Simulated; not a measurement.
Band structure of Hg (P1, 3 atoms in the cell).

```
Hg
1.0
    5.46670     0.00000     0.00000
   -2.73335     4.73430     0.00000
    0.00000     0.00000     3.18522
Hg
3
Direct
  0.30303   0.65895   0.48289
  0.67809   0.34067   0.49745
  0.01889   0.00038   0.01966
```

Method of the run: LDA (PW92), PAW files made with PBE (plane waves).

Settings: kpoints.mp_grid.grid = 5 5 7; hamiltonian.xc = lda; hamiltonian.pseudopotentials = {kind: paw} (the program's default PAW files); scf.occupations.method = fermi_dirac; scf.occupations.width = 0.0073 Ry; kpoints.band_path.npoints = 8.

The starting cell comes from a database of computed structures (which also holds hypothetical and non-ambient phases and stackings), without a prior relaxation at this level. Its atoms were displaced at random from the sites of space group no. 191. Spin-orbit coupling is off.

Levels in eV from the Fermi level, bands 27 to 34:
```csv
point,27,28,29,30,31,32,33,34
Γ,-5.44,-5.42,-1.28,-0.94,1.56,1.69,2.28,2.44
M,-5.41,-5.38,-4.83,-1.71,-0.79,5.52,5.98,7.32
K,-5.49,-5.08,-4.68,-4.29,3.35,3.50,3.51,9.45
A,-5.19,-2.99,-2.45,2.15,3.04,3.36,3.70,3.94
L,-5.27,-1.83,-1.35,-1.00,0.17,2.25,2.48,3.44
H,-5.25,-1.33,-0.95,-0.72,-0.02,0.59,0.99,6.53
```

Bands cross the Fermi level along this path, so the cell is metallic at this level.

Keys are those of the program.
